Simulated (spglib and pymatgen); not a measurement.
Space group P-1 (No. 2); a = 10.551 Å, b = 10.709 Å, c = 11.839 Å, α = 105.22°, β = 105.39°, γ = 113.78°

| atom | site | symmetry | x | y | z |
|---|---|---|---|---|---|
| Nb | 2i | 1 | 0.1942 | 0.1209 | 0.1761 |
| Nb | 2i | 1 | 0.0722 | 0.1986 | 0.9576 |
| Nb | 2i | 1 | 0.8771 | 0.0648 | 0.0859 |
| Nb | 2i | 1 | 0.1933 | 0.1200 | 0.4732 |
| Nb | 2i | 1 | 0.8769 | 0.0648 | 0.3862 |
| Nb | 2i | 1 | 0.0737 | 0.1987 | 0.6715 |
| H | 1b | -1 | 0.0000 | 0.0000 | 0.5000 |
| H | 1a | -1 | 0.0000 | 0.0000 | 0.0000 |
| S | 2i | 1 | 0.0019 | 0.0067 | 0.7522 |
| I | 2i | 1 | 0.3785 | 0.2458 | 0.0528 |
| I | 2i | 1 | 0.4529 | 0.2784 | 0.4238 |
| I | 2i | 1 | 0.1380 | 0.3719 | 0.5271 |
| I | 2i | 1 | 0.8333 | 0.5435 | 0.1022 |
| I | 2i | 1 | 0.2405 | 0.8654 | 0.1200 |
| I | 2i | 1 | 0.7143 | 0.1558 | 0.2190 |
| I | 2i | 1 | 0.1397 | 0.3727 | 0.2157 |
| I | 2i | 1 | 0.7617 | 0.1376 | 0.5710 |
| I | 2i | 1 | 0.3812 | 0.2449 | 0.7425 |

Primitive lattice vectors (Å):
```
10.5507   0.0000   0.0000
-4.3189   9.7997   0.0000
-3.1423  -4.7811  10.3642
```

### Question
Compute the reciprocal basis b1, b2, b3 (a_i·b_j = 2π δ_ij).

### Answer
rows in 1/Å:
```
0.5955  0.2625  0.3016
0.0000  0.6412  0.2958
0.0000  0.0000  0.6062
```

Zone volume 0.2315 Å⁻³.

### Question
Reduce the Γ-centred 4×4×4 Monkhorst–Pack mesh by symmetry and time reversal: how many points are left?

### Answer
36 of 64.

The structure is the DFT-relaxed one (GGA, GGA+U or r2SCAN) of Materials Project entry mp-1210167. (spglib and pymatgen; tolerance 0.01 Å.)
